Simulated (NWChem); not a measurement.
|  | SMILES | formula | geometry optimised at |
|---|---|---|---|
| A | O([SiH2]C)C=O | C2H6O2Si | B3LYP/6-31G* (spherical d) |
| B | OB(F)C(F)(F)F | CHBF4O | PBE-D3(BJ)/def2-SVP |
| C | [SiH2](NC)N | CH8N2Si | PBE-D3(BJ)/def2-SVP |
| D | NB(F)Br | BNH2BrF | PBE0/def2-SVP |

**Question.** Rank by dipole moment, lowest first, as NWChem gives it at PBE0/6-311G**. Flexible species stand in one conformer each, which need not be the lowest.

**Answer.** C (0.87 D), B (1.74 D), A (2.39 D), D (3.09 D)
